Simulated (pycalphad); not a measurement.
CALPHAD calculation (pycalphad, COST 507 light-alloy database (1999)), 1 atm. These are 1990s assessments: newer ones move some temperatures and phases.

Molar enthalpy of Sn-10.92Zn (wt.%) in equilibrium (SER reference):

| T (°C) | H (kJ/mol) | phases |
|---|---|---|
| 377 | 18.68 | liquid |
| 357 | 18.13 | liquid |
| 337 | 17.58 | liquid |
| 317 | 17.03 | liquid |
| 297 | 16.47 | liquid |
| 277 | 15.92 | liquid |
| 257 | 15.37 | liquid |
| 237 | 14.81 | liquid |
| 227 | 14.53 | liquid |
| 217 | 13.95 | liquid + hcp (Zn) |
| 197 | 4.88 | bct (Sn) + hcp (Zn) |
| 187 | 4.58 | bct (Sn) + hcp (Zn) |
| 177 | 4.28 | bct (Sn) + hcp (Zn) |
| 157 | 3.70 | bct (Sn) + hcp (Zn) |
| 137 | 3.12 | bct (Sn) + hcp (Zn) |
| 117 | 2.55 | bct (Sn) + hcp (Zn) |
| 97 | 1.98 | bct (Sn) + hcp (Zn) |
| 77 | 1.42 | bct (Sn) + hcp (Zn) |
| 57 | 0.87 | bct (Sn) + hcp (Zn) |
| 37 | 0.33 | bct (Sn) + hcp (Zn) |

Cooling from 227 °C to 197 °C, across the freezing range, releases 9.7 kJ/mol, or 88.6 J/g. The slope is 28 J/(mol K) in the liquid and 30 J/(mol K) just below the solidus, where it includes any heat of precipitation. Liquidus 225 °C, solidus 199 °C. Changes were sought between steps of 10 K, so a narrower field can be missed.
